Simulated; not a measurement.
## A self-consistent single point of FeNi3 (Pm-3m, 4 atoms in the cell) with the unnamed code

Method: PBE, harder PAW files (source: dft) (plane waves; the unnamed code).

Input as run:

Input for the unnamed code:
```yaml
# FeNi3
crystal:
  lattice:
    - [3.534291, 0.000000, 0.000000]
    - [0.000000, 3.534291, 0.000000]
    - [0.000000, 0.000000, 3.534291]
  atoms:
    - { symbol: Fe, position: [0.000000, 0.000000, 0.000000], spin: 4.0 }
    - { symbol: Ni, position: [0.000000, 0.500000, 0.500000], spin: 2.0 }
    - { symbol: Ni, position: [0.500000, 0.000000, 0.500000], spin: 2.0 }
    - { symbol: Ni, position: [0.500000, 0.500000, 0.000000], spin: 2.0 }
basis:
  ecutwfc: 920.0 eV
kpoints:
  mp_grid: { grid: [12, 12, 12] }
hamiltonian:
  xc: pbe
  pseudopotentials: { kind: paw, source: dft }
magnetization:
  spin_polarized: true
scf:
  occupations: { method: cold, width: 0.2 eV }
output:
  forces: true
  eigenvalues: true
  stress: true
```

Output (repeated stretches shortened):

```
WARN dft: RAYON_NUM_THREADS=1 ignored (pool sized by the plan → 1); use --threads N
Pseudopotentials: kind: paw
Pseudopotential: Fe, paw, valence charge 16
Pseudopotential: Ni, paw, valence charge 18
Crystal: 4 atoms, lattice volume = 44.148 Å³
Basis set: ecut = 920 eV, 2801 PW (Γ), exchange–correlation on 72×72×72 points (8 copies of the dense FFT grid, shifted against one another)
Bands: 48, of which v1, the nominal top of the filled ones, is band 35 counted from 1 (34 counted from 0)
Symmetry: 48 space group operations
Space group: Pm-3m (ITA 221), of the structure as read, at distance tolerance 3.5e-5 Å
Magnetic group: BNS 221.92 (UNI 1594), of the structure as read, at distance tolerance 3.5e-5 Å
k-points: 84 of 1728
Initial density: superposition of atomic densities (chi_scale 0.1, normalization cell)
Starting moments: Σ|m| = 10 μB on 4 of 4 sites
Initial wavefunctions: pseudopotential atomic-orbital guess
Eigensolver: davidson
Functional: x = pbe(κ = 0.804, μ = 0.2195149727645171), c = pbe(β = 0.06672455060314922)
iter 1 solved again at ethr=1.42e-3 eV; its pass at ethr=3.10e-3 eV (dr2=9.97e-1 eV) is discarded
SCF iter   1: F=—  HF=-22002.674691 eV  |F-HF|=—  |Δ(HF+E_count)|=         —  Δρ=1.28e-1 (↑1.28e-1 ↓1.22e-1)  dr2=9.95e-1  dr2_m=6.08e0  M=5.155 μB ∫|m|=5.413 μB  β_m=0.30  ethr=1.42e-3  ⟨swp⟩=1.0  Hψ=35285  notcnv=0
Mixer restart at iter 1: flushing history
all-band conjugate gradients solve this SCF's bands
preconditioner: auto → Kerker (q_TF=auto, 2.946 Å⁻¹)
spin=Collinear: Kerker preconditioning applied to the charge; magnetization (m = ρ↑ − ρ↓) channel mixes plain (no charge-response kernel on spin).
SCF iter   2: F=—  HF=-22002.334547 eV  |F-HF|=—  |Δ(HF+E_count)|=   3.40e-1  Δρ=8.84e-2 (↑8.65e-2 ↓8.84e-2)  dr2=2.57e-1  dr2_m=3.04e0  M=5.072 μB ∫|m|=5.387 μB  β_m=0.63  ethr=1.42e-3  ⟨swp⟩=2.1  Hψ=11038  notcnv=0
SCF iter   3: F=—  HF=-22002.354937 eV  |F-HF|=—  |Δ(HF+E_count)|=   2.04e-2  Δρ=1.60e-2 (↑1.60e-2 ↓1.01e-2)  dr2=1.19e-1  dr2_m=3.76e-2  M=4.825 μB ∫|m|=5.279 μB  β_m=0.57  ethr=3.67e-4  ⟨swp⟩=2.0  Hψ=15920  notcnv=0  defer=410
SCF iter   4: F=—  HF=-22002.305935 eV  |F-HF|=—  |Δ(HF+E_count)|=   4.90e-2  Δρ=6.54e-3 (↑2.95e-3 ↓6.54e-3)  dr2=1.14e-2  dr2_m=6.53e-3  M=4.812 μB ∫|m|=5.287 μB  β_m=0.79  ethr=1.70e-4  ⟨swp⟩=2.0  Hψ=14644  notcnv=0  defer=387
SCF iter   5: F=—  HF=-22002.313240 eV  |F-HF|=—  |Δ(HF+E_count)|=   7.31e-3  Δρ=3.23e-3 (↑2.03e-3 ↓3.23e-3)  dr2=4.82e-3  dr2_m=1.83e-3  M=4.810 μB ∫|m|=5.291 μB  β_m=0.89  ethr=1.63e-5  ⟨swp⟩=2.5  Hψ=14007  notcnv=0  defer=345
SCF iter   6: F=—  HF=-22002.313742 eV  |F-HF|=—  |Δ(HF+E_count)|=   5.02e-4  Δρ=1.99e-3 (↑1.89e-3 ↓1.99e-3)  dr2=4.00e-3  dr2_m=9.19e-6  M=4.813 μB ∫|m|=5.300 μB  β_m=0.74  ethr=6.88e-6  ⟨swp⟩=2.0  Hψ=13293  notcnv=0  defer=362
SCF iter   7: F=—  HF=-22002.313153 eV  |F-HF|=—  |Δ(HF+E_count)|=   5.89e-4  Δρ=2.49e-4 (↑2.49e-4 ↓2.47e-4)  dr2=7.37e-5  dr2_m=9.54e-6  M=4.811 μB ∫|m|=5.298 μB  β_m=0.87  ethr=5.71e-6  ⟨swp⟩=2.2  Hψ=12456  notcnv=0  defer=343
SCF iter   8: F=—  HF=-22002.313170 eV  |F-HF|=—  |Δ(HF+E_count)|=   1.74e-5  Δρ=1.79e-4 (↑8.74e-5 ↓1.79e-4)  dr2=1.73e-5  dr2_m=3.92e-6  M=4.811 μB ∫|m|=5.299 μB  β_m=0.93  ethr=1.05e-7  ⟨swp⟩=2.5  Hψ=11622  notcnv=0  defer=343
SCF iter   9: F=—  HF=-22002.286268 eV  |F-HF|=—  |Δ(HF+E_count)|=         —  Δρ=1.02e-3 (↑6.24e-4 ↓1.02e-3)  dr2=1.92e-4  dr2_m=2.38e-4  M=4.836 μB ∫|m|=5.321 μB  β_m=0.93  ethr=2.47e-8  ⟨swp⟩=2.0  Hψ=10933  notcnv=0  defer=343
Mixer restart at iter 9: flushing history
iteration 9: the input's own smearing fills from here on; a Gaussian of 0.2 eV has filled iterations ahead of it
SCF iter  10: F=—  HF=-22002.286657 eV  |F-HF|=—  |Δ(HF+E_count)|=   3.89e-4  S|Δr|=    0.00e0  Δρ=2.76e-3 (↑7.79e-4 ↓2.76e-3)  dr2=5.72e-3  dr2_m=5.18e-4  M=4.841 μB ∫|m|=5.327 μB  β_m=0.46  ethr=2.47e-8  ⟨swp⟩=2.7  Hψ=14015  notcnv=0  defer=343  recentre
SCF iter  11: F=—  HF=-22002.286486 eV  |F-HF|=—  |Δ(HF+E_count)|=   1.71e-4  S|Δr|=    0.00e0  Δρ=2.00e-3 (↑7.37e-4 ↓2.00e-3)  dr2=3.34e-3  dr2_m=2.56e-4  M=4.837 μB ∫|m|=5.323 μB  β_m=0.32  ethr=2.47e-8  ⟨swp⟩=2.9  Hψ=15309  notcnv=0  defer=343
SCF iter  12: F=—  HF=-22002.286313 eV  |F-HF|=—  |Δ(HF+E_count)|=   1.73e-4  S|Δr|=    0.00e0  Δρ=3.65e-4 (↑1.38e-4 ↓3.65e-4)  dr2=1.59e-5  dr2_m=2.45e-5  M=4.840 μB ∫|m|=5.327 μB  β_m=0.37  ethr=2.47e-8  ⟨swp⟩=2.1  Hψ=13368  notcnv=0  defer=343
SCF iter  13: F=—  HF=-22002.286316 eV  |F-HF|=—  |Δ(HF+E_count)|=   3.14e-6  S|Δr|=    0.00e0  Δρ=8.89e-5 (↑3.37e-5 ↓8.89e-5)  dr2=2.14e-6  dr2_m=1.32e-6  M=4.842 μB ∫|m|=5.330 μB  β_m=0.69  ethr=2.27e-8  ⟨swp⟩=2.0  Hψ=10154  notcnv=0  defer=343
SCF iter  14: F=—  HF=-22002.286317 eV  |F-HF|=—  |Δ(HF+E_count)|=   3.95e-7  S|Δr|=    0.00e0  Δρ=4.89e-5 (↑4.04e-6 ↓4.89e-5)  dr2=1.35e-6  dr2_m=2.35e-7  M=4.842 μB ∫|m|=5.330 μB  β_m=0.84  ethr=3.05e-9  ⟨swp⟩=1.9  Hψ=8003  notcnv=0  defer=343
SCF iter  15: F=-22002.286316 eV  HF=-22002.286317 eV  |F-HF|=9.94e-8  |Δ(HF+E_count)|=   4.73e-8  S|Δr|=    0.00e0  Δρ=1.12e-5 (↑1.79e-6 ↓1.12e-5)  dr2=9.44e-8  dr2_m=9.33e-9  M=4.842 μB ∫|m|=5.330 μB  ethr=1.43e-10  ⟨swp⟩=7.1  Hψ=32319  notcnv=0
SCF 1 converged in 15 iterations: F = -22002.286316 eV  dr2 = 9.44e-8
Stability not checked (fill_not_monotonic)
SCF converged after 15 iterations
Magnetization: 4.8417 μB (37.4209 up, 32.5791 down)
Absolute magnetization: 5.3304 μB (∫|ρ↑−ρ↓|, with the PAW one-centre terms)
Spin contamination: 0.1020 ħ² per cell (⟨S²⟩ above its minimum at these occupations)
Per-site moments (μB) at R_I (Å): [(2.9067330499931736, 1.030887467274466), (0.6951472041328346, 1.030887467274466), (0.6951472041328346, 1.030887467274466), (0.695147204132834, 1.030887467274466)]
Free energy (F): -22002.286316 eV
Harris-Foulkes:  -22002.286317 eV  (|F-HF|=9.94e-8)
Internal energy: -22002.281972 eV  (E = F + TS)
E sigma→0 (E₀):  -22002.284868 eV
Entropy (-TS):   -0.004344 eV (-1.086 meV/atom)
Fermi energy:    18.944648 eV
--- Per-component energies (eV) ---
  E_band       = -1037.211882
  E_kinetic    = 2685.712302
  E_local      = -13975.478859  (includes V_loc(G=0)·N_el)
  E_nonlocal   = 2138.936002
  E_hartree    = 4634.621529
  E_xc         = -638.496682
  E_vxc        = -829.829236  (∫ρ·V_xc dr)
  E_paw        = -5392.325456  (= ΣΔE_a)
  E_vpaw       = -325.804246  (= ΣTr[D̂ρ^β])
  E_aug_tail   = 0.000014  (compensation charges beyond the density's cutoff)
  E_ewald      = -11455.250821
  E_smearing   = -0.004344  (= −TS)
  E_closure    = -0.000000  (closes the sum)
  Σ components = -22002.286316   (vs F -22002.286316, Δ=0.00e0)
--- Forces (eV/Å), atoms counted from 1 ---
  atom   1  Fe    -0.00000000     0.00000000     0.00000000
   [... zero for the other atoms too ...]
  max |Σ_I F_I| component: 1.05e-28 eV/Å
--- Stress (GPa, compression-positive) ---
        1.629171       0.000000       0.000000
        0.000000       1.629171       0.000000
        0.000000       0.000000       1.629171
  P = ⅓ Tr σ = 1.6292 GPa (16.292 kbar)
  The stress holds the Pulay correction. Without it, at fixed plane waves, as pw.x and ABINIT print it: P = 1.6235 GPa
--- Band table (eV; the first three rows and the last of 168) ---
  k-point 0 ↑: bands = ["-84.8722", "-84.8409", "-84.8409", "-70.2485", "-45.3030", "-45.3030", "-45.3030", "-45.2316", "-45.2316", "-45.2316", "-45.1569", "-45.1569", "-45.1569", "-36.2695", "-36.2695", "-36.2695", "9.6989", "13.5462", "13.5462", [...]
  k-point 1 ↑: bands = ["-84.8718", "-84.8414", "-84.8409", "-70.2485", "-45.3017", "-45.3017", "-45.3009", "-45.2319", "-45.2319", "-45.2317", "-45.1592", "-45.1579", "-45.1579", "-36.2699", "-36.2695", "-36.2695", "9.7896", "13.5757", "13.5897", [...]
  k-point 2 ↑: bands = ["-84.8704", "-84.8427", "-84.8409", "-70.2485", "-45.2978", "-45.2978", "-45.2945", "-45.2330", "-45.2330", "-45.2319", "-45.1659", "-45.1606", "-45.1606", "-36.2709", "-36.2697", "-36.2697", "10.0587", "13.6444", "13.7133", [...]
  k-point 83 ↓: bands = ["-83.9449", "-83.9449", "-83.9449", "-66.8786", "-44.4572", "-44.4236", "-44.4236", "-44.4236", "-44.2988", "-44.2988", "-44.2988", "-44.2731", "-44.2731", "-32.9824", "-32.9824", "-32.9824", "14.3939", "14.3939", "14.3939", [...]
```

The run converged in 15 iterations.

The starting cell comes from a database of computed structures (which also holds hypothetical and non-ambient phases and stackings), without a prior relaxation at this level. Its lattice was rescaled by a random factor within 2.5 % of one. The magnetic order is the one reached from the typed start; others were not searched systematically. The unnamed code's pressure includes its estimate of the finite-basis (Pulay) stress.

Cost on one core of a shared machine: roughly 60 s.
